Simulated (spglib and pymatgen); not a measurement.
The cell below is in an arbitrary setting: basis, origin, orientation and order of atoms are not standard.

```
Sm2TeO6
1.0
  -11.29824     1.77781     0.21159
   -4.05357    -9.03459    -4.01448
    1.04811     5.81632     7.09621
O Sm Te
24 8 4
Direct
  0.38442   0.56952   0.10874
  0.80972   0.16832   0.23434
  0.58652   0.44772   0.34854
  0.86862   0.57972   0.61894
  0.13512   0.74822   0.06404
  0.88442   0.06392   0.43194
  0.55392   0.33662   0.65134
  0.85212   0.27542   0.07834
  0.63512   0.38382   0.97524
  0.40092   0.87382   0.17674
  0.35212   0.42262   0.52694
  0.11792   0.40102   0.21684
  0.90092   0.72662   0.33094
  0.08652   0.78152   0.78794
  0.94332   0.53472   0.87594
  0.61792   0.76542   0.85684
  0.05392   0.95782   0.55034
  0.69912   0.81262   0.62734
  0.30972   0.61452   0.45574
  0.16652   0.36772   0.87414
  0.66652   0.70152   0.10234
  0.36862   0.08532   0.95334
  0.19912   0.19142   0.28394
  0.44332   0.98092   0.54694
  0.41642   0.76002   0.81774
  0.01302   0.15352   0.32444
  0.24002   0.99572   0.66664
  0.33662   0.33982   0.68934
  0.91642   0.80942   0.65894
  0.51302   0.22272   0.95904
  0.74002   0.92652   0.16284
  0.83662   0.38922   0.94694
  0.73172   0.51082   0.45984
  0.52132   0.63842   0.08744
  0.02132   0.72122   0.17944
  0.23172   0.42802   0.38624
```

Task: Find the space group, the conventional cell and the occupied Wyckoff positions.

Result: Orthorhombic, point group 222, Pearson symbol oP36; the primitive cell holds 36 atoms. Sites, in one of the equivalent choices of origin:

Space group P2₁2₁2₁ (No. 19); a = 5.3747 Å, b = 9.2349 Å, c = 10.0980 Å, α = β = γ = 90.00°

```
atom  site  symmetry       x       y       z
----  ----  --------  ------  ------  ------
Sm      4a         1  0.0247  0.3959  0.0399
Sm      4a         1  0.0346  0.2827  0.6365
Te      4a         1  0.0414  0.0046  0.1448
O       4a         1  0.9264  0.1507  0.0244
O       4a         1  0.1669  0.5528  0.2100
O       4a         1  0.3178  0.1378  0.7586
O       4a         1  0.3106  0.1389  0.1774
O       4a         1  0.2231  0.3876  0.4332
O       4a         1  0.2528  0.0856  0.5079
```

The structure is the DFT-relaxed one (GGA, GGA+U or r2SCAN) of Materials Project entry mp-772900. By spglib and pymatgen, symprec 0.01 Å.
